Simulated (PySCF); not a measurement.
Gas-phase reaction: Si2H6 + 2 SiF4 + H2 → 4 SiH2F2

Computed with PySCF and rigid-rotor harmonic-oscillator thermochemistry at 1 bar. † marks an energy on the PBE0/def2-TZVP geometry and frequencies. MP2 and CCSD(T) freeze the core. All species are closed-shell singlets. B3LYP is the form with VWN-RPA correlation. MP2 isn't extrapolated to the basis-set limit; its ΔH°(298 K) is 34.1 kJ in def2-SVP and 39.6 kJ in def2-TZVPP. CCSD(T) isn't extrapolated to the basis-set limit; its ΔH°(298 K) is 36.5 kJ in def2-SVP and 50.1 kJ in def2-TZVPP. The harmonic model lacks anharmonicity and excited electronic states, which grow with temperature; levels with a mode under 35 cm⁻¹ are left out. Internal rotation in Si2H6 is treated as a harmonic vibration of one conformer, which makes the entropy rough.

| level | ΔE electronic, kJ | ΔH°(298 K), kJ | ΔS°(298 K), J/K | ΔG°(1800 K), kJ |
|---|---|---|---|---|
| B3LYP/def2-TZVP† | 13 | 26 | 78 | -73 |
| CCSD(T)/def2-TZVPP† | 37 | 50 | 78 | -49 |
| HF/def2-TZVP† | 4 | 17 | 78 | -82 |
| MP2/def2-SVP† | 21 | 34 | 78 | -65 |
| PBE0/def2-QZVP† | 39 | 52 | 78 | -47 |
ΔH° is lowest at HF/def2-TZVP† and highest at PBE0/def2-QZVP†. No reference value is set beside these.
